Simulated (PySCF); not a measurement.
Gas-phase reaction: 2 WO₂(OH)₂ + O₂ = W₂O₆ + 4 OH

Energies from PySCF (xtb for GFN2), thermal terms from the rigid-rotor harmonic-oscillator model, ideal gas at 1 bar. † marks an energy on the PBE0/def2-TZVP geometry and frequencies; other levels use their own. MP2 freezes the core. Open shells (unrestricted): O₂ (multiplicity 3), OH (multiplicity 2, electronic degeneracy 4); the rest are closed-shell singlets. GFN2 has no spin-polarisation term. Spin-orbit splitting is ignored; it lowers the true energy and changes the entropy of OH. B3LYP is the form with VWN-RPA correlation. W: scalar-relativistic def2 core potential, no spin-orbit coupling. No R ln 2 is added for the mirror-image form of WO₂(OH)₂. W₂O₆: computed as isolated molecules; such fragments, hydroxides, amides, oligomers or adducts are transient or little studied in the gas. MP2 isn't extrapolated to the basis-set limit; its ΔH°(298 K) is 810.9 kJ in def2-SVP and 810.6 kJ in def2-TZVPP. The harmonic model lacks anharmonicity and excited electronic states, which grow with temperature; levels with a mode under 35 cm⁻¹ are left out. Soft modes under 120 cm⁻¹ make the harmonic entropy rough for W₂O₆. Warning, point group unlike the PBE0 one: WO₂(OH)₂ (GFN2-xTB).

ΔH° and ΔS° at 298 K: B3LYP/def2-TZVP† 797 kJ, 253 J/K; GFN2-xTB 1030 kJ, 252 J/K; M06-2X/def2-TZVP† 820 kJ, 253 J/K; MP2/def2-SVP† 811 kJ, 253 J/K; PBE/def2-SVP 945 kJ, 247 J/K; PBE/def2-TZVP† 872 kJ, 253 J/K.

Problem. With the heat capacities included, give log10 K (1 bar) at 1200, 1400, 1600, 1800, 2500 K from B3LYP/def2-TZVP†, GFN2-xTB, M06-2X/def2-TZVP†, MP2/def2-SVP†, PBE/def2-SVP, PBE/def2-TZVP†.

Solution. 
```tsv
T (K)	B3LYP/def2-TZVP†	GFN2-xTB	M06-2X/def2-TZVP†	MP2/def2-SVP†	PBE/def2-SVP	PBE/def2-TZVP†
1200	-21.5	-31.9	-22.5	-22.1	-28.3	-24.8
1400	-16.6	-25.5	-17.5	-17.1	-22.5	-19.4
1600	-13.0	-20.8	-13.7	-13.4	-18.2	-15.4
1800	-10.1	-17.1	-10.8	-10.5	-14.8	-12.3
2500	-3.8	-9.0	-4.3	-4.1	-7.3	-5.4
```
